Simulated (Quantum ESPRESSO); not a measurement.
## Sensitivity of a calculation on Ni3Fe (P1, 4 atoms in the cell) to its settings

```xyz
4
Lattice="3.5500 0.0000 0.0000 0.0000 3.5500 0.0000 0.0000 0.0000 3.5500" Properties=species:S:1:pos:R:3 pbc="T T T"
Fe     0.0174     0.0172     0.0223
Ni    -0.0024     1.7818     1.7508
Ni     1.7590    -0.0185     1.7843
Ni     1.7760     1.7695    -0.0074
```
Moments meant for the start (each program seeds them in its own way; μB, in the order of the atoms Fe Ni Ni Ni): 3.0 0.5 0.5 0.5.

Base run A: Quantum ESPRESSO with PBE, PSlibrary PAW (PBE) pseudopotentials, self-consistent single point.

Its settings: ecutwfc = 55 Ry; ecutrho = 330 Ry; occupations = smearing; smearing = marzari-vanderbilt; degauss = 0.0099958 Ry; nspin = 2; potentials = {Fe: Fe.pbe-n-kjpaw_psl.1.0.0.UPF, Ni: Ni.pbe-n-kjpaw_psl.1.0.0.UPF}; K_POINTS = automatic 5 5 5 0 0 0; conv_thr = 1e-10 Ry; mixing_beta = 0.4.

The starting cell has typed, rounded lattice constants, without a prior relaxation at this level. Its atoms were displaced at random from the sites of space group no. 221. The magnetic order is the one reached from the typed start; others were not searched systematically. Without a gap this mesh is coarse (it stands for a supercell whose shortest vector is 18 Å).

ΔF is the free energy per atom less that of run A. A dash stands where there is no value to compare (another energy zero or no entropy term, no result, no spin, no clean gap, or a mesh too coarse for one). Total energies depend on the potentials, the functional and any Hubbard or dispersion term, so they are compared only between runs that share all of them.

Run A gave: pressure (GPa) -0.49; largest force (eV/Å) 0.324; size of the net moment (μB/atom) 1.22; k-points 63.

Runs:
- B: input_dft: default → blyp [BLYP]
- C: degauss: 0.0099958 Ry → 0.02205 Ry
- D: K_POINTS: automatic 5 5 5 0 0 0 → automatic 2 2 2 1 1 1
- E: degauss: 0.0099958 Ry → 0.000146997 Ry
- F: vdw_corr: default → grimme-d3; dftd3_version: default → 4; dftd3_threebody: default → false [PBE-D3(BJ)]
- G: ecutwfc: 55 Ry → 50 Ry; ecutrho: 330 Ry → 300 Ry
- H: lattice scaled by 1.015; ecutwfc: 55 Ry → 33 Ry; ecutrho: 330 Ry → 198 Ry

Task: What does run G change against A?

Result: The free energy goes up by 7.3 meV/atom, the pressure goes from -0.49 to -1.39 GPa, the largest force hardly changes (0.324 to 0.323 eV/Å) and the size of the net moment stays at 1.22 μB/atom.

Task: What does run B change against A?

Result: The pressure goes from -0.49 to 8.51 GPa, the largest force goes from 0.324 to 0.304 eV/Å and the size of the net moment stays at 1.22 μB/atom.

```
run  ΔF (meV/atom)  pressure (GPa)  largest force (eV/Å)  size of the net moment (μB/atom)  k-points
---  -------------  --------------  --------------------  --------------------------------  --------
A             0.00           -0.49                 0.324                              1.22        63
B                –            8.51                 0.304                              1.22        63
C             1.19           -0.37                 0.323                              1.24        63
D            -83.3           -3.98                 0.380                              1.00         4
E             0.91           -0.44                 0.317                              1.22        63
F                –           -6.74                 0.323                              1.22        63
G              7.3           -1.39                 0.323                              1.22        63
H             77.9          -10.38                 0.264                              1.22        63
```
